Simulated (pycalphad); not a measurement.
All values are pycalphad results on the COST 507 light-alloy database (1999) (1 atm), not direct measurements. These are 1990s assessments: newer ones move some temperatures and phases. Diffusion is slow at the low end, where real alloys seldom reach equilibrium.

Molar enthalpy of Mg-0.9316Al (wt.%) in equilibrium (SER reference):

```csv
T (K),H (kJ/mol),phases
1050,30.50,LIQUID
1000,28.79,LIQUID
950,27.07,LIQUID
925,26.22,LIQUID
900,17.09,HCP_A3
875,16.30,HCP_A3
850,15.51,HCP_A3
800,13.97,HCP_A3
750,12.46,HCP_A3
700,10.98,HCP_A3
650,9.53,HCP_A3
600,8.11,HCP_A3
550,6.72,HCP_A3
500,5.35,HCP_A3
450,4.00,HCP_A3
400,2.68,HCP_A3
350,1.37,HCP_A3 + ALMG_GAMMA
```

Cooling from 925 K to 900 K, across the freezing range, releases 9.1 kJ/mol, or 375 J/g. The slope is 34 J/(mol K) in the liquid and 32 J/(mol K) just below the solidus, where it includes any heat of precipitation. Liquidus 918 K, solidus 907 K. Changes were sought between steps of 25 K, so a narrower field can be missed.

Database names, with the compositions (at.%) that they take in these runs: ALMG_GAMMA: Mg 59 Al 41. HCP_A3 is hcp.
